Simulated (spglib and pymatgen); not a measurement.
Space group Cmcm (No. 63); a = 7.5353 Å, b = 16.9516 Å, c = 10.8449 Å, α = 90.00°, β = 90.00°, γ = 90.00°

```json
[
 {"atom": "Cs", "site": "4c", "symmetry": "m2m", "x": "0.0000", "y": "0.2290", "z": "0.2500"},
 {"atom": "Cs", "site": "8f", "symmetry": "m..", "x": "0.0000", "y": "0.6136", "z": "0.0469"},
 {"atom": "Li", "site": "4a", "symmetry": "2/m..", "x": "0.0000", "y": "0.0000", "z": "0.0000"},
 {"atom": "Pb", "site": "8g", "symmetry": "..m", "x": "0.2080", "y": "0.0327", "z": "0.7500"},
 {"atom": "Pb", "site": "8f", "symmetry": "m..", "x": "0.0000", "y": "0.1627", "z": "0.6092"}
]
```

Problem. List all atoms of the conventional cell.

Solution. 32 atoms, in fractional coordinates:

```
atom       x       y       z
----  ------  ------  ------
Cs    0.0000  0.2290  0.2500
Cs    0.0000  0.7710  0.7500
Cs    0.5000  0.2710  0.7500
Cs    0.5000  0.7290  0.2500
Cs    0.0000  0.3864  0.5469
Cs    0.0000  0.3864  0.9531
Cs    0.0000  0.6136  0.0469
Cs    0.0000  0.6136  0.4531
Cs    0.5000  0.1136  0.0469
Cs    0.5000  0.1136  0.4531
Cs    0.5000  0.8864  0.5469
Cs    0.5000  0.8864  0.9531
Li    0.0000  0.0000  0.0000
Li    0.0000  0.0000  0.5000
Li    0.5000  0.5000  0.0000
Li    0.5000  0.5000  0.5000
Pb    0.2080  0.0327  0.7500
Pb    0.2080  0.9673  0.2500
Pb    0.2920  0.4673  0.2500
Pb    0.2920  0.5327  0.7500
Pb    0.7080  0.4673  0.2500
Pb    0.7080  0.5327  0.7500
Pb    0.7920  0.0327  0.7500
Pb    0.7920  0.9673  0.2500
Pb    0.0000  0.1627  0.6092
Pb    0.0000  0.1627  0.8908
Pb    0.0000  0.8373  0.1092
Pb    0.0000  0.8373  0.3908
Pb    0.5000  0.3373  0.1092
Pb    0.5000  0.3373  0.3908
Pb    0.5000  0.6627  0.6092
Pb    0.5000  0.6627  0.8908
```

The structure is the DFT-relaxed one (GGA, GGA+U or r2SCAN) of Materials Project entry mp-1213704. (spglib and pymatgen; tolerance 0.01 Å.)
